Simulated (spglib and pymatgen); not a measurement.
Input:

```yaml
crystal:
  lattice:
    - [9.87904, 0.00000, 0.00000]
    - [0.00000, 6.60596, 0.00000]
    - [-2.06410, 0.00000, 9.64993]
  atoms:
    - { symbol: Ti, position: [0.25154, 0.42377, 0.63159] }
    - { symbol: Ti, position: [0.74846, 0.57623, 0.36841] }
    - { symbol: Ti, position: [0.74846, 0.92377, 0.86841] }
    - { symbol: Ti, position: [0.25154, 0.07623, 0.13159] }
    - { symbol: Cl, position: [0.42867, 0.42518, 0.80502] }
    - { symbol: Cl, position: [0.57133, 0.57482, 0.19498] }
    - { symbol: Cl, position: [0.57133, 0.92518, 0.69498] }
    - { symbol: Cl, position: [0.42867, 0.07482, 0.30502] }
    - { symbol: Cl, position: [0.19216, 0.38706, 0.07501] }
    - { symbol: Cl, position: [0.80784, 0.61294, 0.92499] }
    - { symbol: Cl, position: [0.80784, 0.88706, 0.42499] }
    - { symbol: Cl, position: [0.19216, 0.11294, 0.57501] }
    - { symbol: Cl, position: [0.07971, 0.92035, 0.19319] }
    - { symbol: Cl, position: [0.92029, 0.07965, 0.80681] }
    - { symbol: Cl, position: [0.92029, 0.42035, 0.30681] }
    - { symbol: Cl, position: [0.07971, 0.57965, 0.69319] }
    - { symbol: Cl, position: [0.30659, 0.92184, 0.95599] }
    - { symbol: Cl, position: [0.69341, 0.07816, 0.04401] }
    - { symbol: Cl, position: [0.69341, 0.42184, 0.54401] }
    - { symbol: Cl, position: [0.30659, 0.57816, 0.45599] }
```

Reduce this cell to its standard setting and name the space group.

Monoclinic, point group 2/m, Pearson symbol mP20; the primitive cell holds 20 atoms. Sites, in one of the equivalent choices of origin:

Space group P2₁/c (No. 14); a = 9.879 Å, b = 6.606 Å, c = 9.868 Å, α = 90.00°, β = 102.07°, γ = 90.00°

| atom | site | symmetry | x | y | z |
|---|---|---|---|---|---|
| Ti | 4e | 1 | 0.2515 | 0.0762 | 0.1316 |
| Cl | 4e | 1 | 0.4287 | 0.0748 | 0.3050 |
| Cl | 4e | 1 | 0.1922 | 0.3871 | 0.0750 |
| Cl | 4e | 1 | 0.0797 | 0.9204 | 0.1932 |
| Cl | 4e | 1 | 0.6934 | 0.0782 | 0.0440 |

Structure: Materials Project mp-30092, relaxed with DFT. (spglib and pymatgen; tolerance 0.01 Å.)
